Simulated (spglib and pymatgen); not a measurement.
**Tl2CrO4 in Pnma**

Space group Pnma (No. 62); a = 7.9368 Å, b = 5.8385 Å, c = 10.8131 Å, α = β = γ = 90.00°

```
atom  site  symmetry       x       y       z
----  ----  --------  ------  ------  ------
Cr      4c       .m.  0.2870  0.2500  0.4240
Tl      4c       .m.  0.0070  0.2500  0.7858
Tl      4c       .m.  0.3228  0.2500  0.0770
O       8d         1  0.2095  0.0160  0.3595
O       4c       .m.  0.2329  0.2500  0.5724
O       4c       .m.  0.4940  0.2500  0.4112
```

Q: Do the factor-group analysis of the Γ-point phonons.

A: Point group mmm, 28 atoms in the primitive cell, 84 modes. Γ = 13Ag + 8B1g + 13B2g + 8B3g + 8Au + 13B1u + 8B2u + 13B3u. Acoustic: B1u + B2u + B3u. IR active: 12B1u + 7B2u + 12B3u. Raman active: 13Ag + 8B1g + 13B2g + 8B3g. Silent: 8Au. (Labels as in phonopy's character tables, standard setting.)

Structure: Materials Project mp-16892, relaxed with DFT. By spglib and pymatgen, symprec 0.01 Å.
